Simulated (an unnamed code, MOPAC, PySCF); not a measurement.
Potential energy curve for AsH, triplet.

Levels of theory: FCI = full CI/cc-pVDZ, cores with 3d frozen run with the unnamed code; UHF/cc-pVDZ (unnamed code); UMP2 = MP2 on UHF/cc-pVDZ, cores with 3d frozen in the unnamed code; UCCSD = CCSD on UHF/cc-pVDZ, cores with 3d frozen (unnamed code); UCCSD(T) = unnamed code with CCSD(T) on UHF/cc-pVDZ, cores with 3d frozen; CASSCF(6,5)/cc-pVDZ (unnamed code); MRCISD+Q = FIC MRCISD+Q on CASSCF(6,5)/cc-pVDZ, cores with 3d frozen in the unnamed code; NEVPT2 = SC NEVPT2 on CASSCF(6,5)/cc-pVDZ, cores with 3d frozen in the unnamed code; NEVPT4(SD) = unnamed code with FIC NEVPT4(SD) on CASSCF(6,5)/cc-pVDZ, cores with 3d frozen; UCCSDT = CCSDT on UHF/cc-pVDZ, cores with 3d frozen (unnamed code); UCCSDT(Q) = CCSDT(Q) on UHF/cc-pVDZ, cores with 3d frozen run with the unnamed code; UKS-PBE0 = unrestricted PBE0/cc-pVDZ (unnamed code); UKS-B3LYP = unrestricted B3LYP/cc-pVDZ run with the unnamed code; UKS-PBE = unrestricted PBE/cc-pVDZ (unnamed code); PM6, unrestricted, heats of formation (MOPAC); UKS-B3LYP/6-31G* = unrestricted B3LYP/6-31G*, spherical d run with PySCF 2.14.0; UKS-B3LYP/LANL2DZ = unrestricted B3LYP/LANL2DZ, with its core potentials past Ne run with PySCF; UKS-BP86/6-31G* = unrestricted BP86/6-31G*, spherical d (PySCF).

Minimum and curvature come from a quartic fit to the scan points round the minimum, the wavenumber from the most abundant isotopes. The energy at the longest distance isn't given for restricted levels, nor where a curve turns over.

| method | R at the minimum / Å | force constant / mdyn Å⁻¹ | E(6.12 Å) − E(min) / kJ/mol | harmonic wavenumber / cm⁻¹ |
|---|---|---|---|---|
| FCI | 1.543 | 2.68 | 248.3 | 2140 |
| UHF | 1.521 | 3.08 | 179.0 | 2290 |
| UMP2 | 1.531 | 2.91 | 229.8 | 2230 |
| UCCSD | 1.540 | 2.73 | 244.2 | 2160 |
| UCCSD(T) | 1.542 | 2.70 | 246.7 | 2150 |
| CASSCF(6,5) | 1.553 | 2.49 | 220.7 | 2060 |
| MRCISD+Q | 1.543 | 2.67 | 245.9 | 2140 |
| NEVPT2 | 1.549 | 2.58 | 237.8 | 2100 |
| NEVPT4(SD) | 1.544 | 2.65 | 244.2 | 2130 |
| UCCSDT | 1.543 | 2.68 | 247.3 | 2140 |
| UCCSDT(Q) | 1.543 | 2.68 | 247.3 | 2140 |
| UKS-PBE0 | 1.538 | 2.78 | 275.6 | 2180 |
| UKS-B3LYP | 1.545 | 2.66 | 289.5 | 2130 |
| UKS-PBE | 1.554 | 2.55 | 281.2 | 2090 |
| PM6 | 1.512 | 3.17 | 336.1 | 2320 |
| UKS-B3LYP/6-31G* | 1.546 | 2.67 | 288.2 | 2130 |
| UKS-B3LYP/LANL2DZ | 1.567 | 2.43 | 270.1 | 2040 |
| UKS-BP86/6-31G* | 1.557 | 2.53 | 296.9 | 2080 |

The unrestricted determinant behind UHF, UMP2, UCCSD, UCCSD(T), UCCSDT, UCCSDT(Q) is spin-contaminated at 2.08 to 6.12 Å (<S²> up to 3.0, against 2.00 for a pure triplet). The unrestricted determinant behind UKS-PBE0, UKS-B3LYP, UKS-B3LYP/6-31G*, UKS-B3LYP/LANL2DZ is spin-contaminated at 2.29 to 6.12 Å (<S²> up to 3.0, against 2.00 for a pure triplet). The unrestricted determinant behind UKS-PBE, UKS-BP86/6-31G* is spin-contaminated at 2.54 to 6.12 Å (<S²> up to 3.0, against 2.00 for a pure triplet).
